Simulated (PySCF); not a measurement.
Gas-phase reaction: 2 CH₃SiH₃ + C₃H₄ (allene) = 2 CH₃SiH₂ + C₃H₆ (cyclic)

Method: PySCF energies plus ideal-gas RRHO corrections (1 bar). † marks an energy on the PBE0/def2-TZVP geometry and frequencies; other levels use their own. CCSD(T) freezes the core. 6-31G* has spherical d functions here. Open shells (unrestricted): CH₃SiH₂ (multiplicity 2); the rest are closed-shell singlets. B3LYP is the form with VWN-RPA correlation. CH₃SiH₂: computed as isolated molecules; such fragments, hydroxides, amides, oligomers or adducts are transient or little studied in the gas. CCSD(T) isn't extrapolated to the basis-set limit; its ΔH°(298 K) is 181.6 kJ in def2-SVP and 199.1 kJ in def2-TZVPP. The harmonic model lacks anharmonicity and excited electronic states, which grow with temperature; levels with a mode under 35 cm⁻¹ are left out. Internal rotation in CH₃SiH₃, CH₃SiH₂ is treated as a harmonic vibration of one conformer, which makes the entropy rough.

ΔH° and ΔS° at 298 K: B3LYP/6-31G* 190 kJ, 20 J/K; BLYP/def2-TZVP† 225 kJ, 19 J/K; CCSD(T)/def2-SVP† 182 kJ, 19 J/K; HF/6-31G* 132 kJ, 20 J/K.

Q: With the heat capacities included, give log10 K (1 bar) at 500, 1000, 1600, 1800, 2500 K from B3LYP/6-31G*, BLYP/def2-TZVP†, CCSD(T)/def2-SVP†, HF/6-31G*.

A: 
| T (K) | B3LYP/6-31G* | BLYP/def2-TZVP† | CCSD(T)/def2-SVP† | HF/6-31G* |
|---|---|---|---|---|
| 500 | -18.9 | -22.6 | -18.0 | -12.8 |
| 1000 | -9.1 | -11.0 | -8.7 | -6.1 |
| 1600 | -5.5 | -6.7 | -5.3 | -3.6 |
| 1800 | -4.8 | -5.9 | -4.7 | -3.2 |
| 2500 | -3.4 | -4.2 | -3.3 | -2.2 |
